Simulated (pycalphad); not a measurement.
Phase fractions of Zr-7.167Al (wt.%)

Computed with pycalphad from the COST 507 light-alloy database (1999), at 1 atm. The data set is of 1999 and partly superseded. Amounts are mole fractions of atoms. Kinetics are ignored, which matters at the lower temperatures.

```
T (°C)  liquid    bcc  AL3ZR5  ALZR2  ALZR3    hcp
------  ------  -----  ------  -----  -----  -----
1552     1.000      -       -      -      -      -
1477     0.583  0.417       -      -      -      -
1402         -  1.000       -      -      -      -
1327         -  1.000       -      -      -      -
1252         -  0.954   0.046      -      -      -
1177         -  0.804       -  0.196      -      -
1102         -  0.708       -  0.292      -      -
1027         -  0.637       -  0.363      -      -
952          -  0.310       -      -  0.690      -
877          -      -       -      -  0.702  0.298
802          -      -       -      -  0.733  0.267
727          -      -       -      -  0.756  0.244
652          -      -       -      -  0.773  0.227
577          -      -       -      -  0.787  0.213
502          -      -       -      -  0.798  0.202
427          -      -       -      -  0.807  0.193
352          -      -       -      -  0.814  0.186
277          -      -       -      -  0.819  0.181
```

Database names, with the compositions (at.%) that they take in these runs: AL3ZR5: Zr 62 Al 38; ALZR2: Zr 67 Al 33; ALZR3: Zr 75 Al 25.
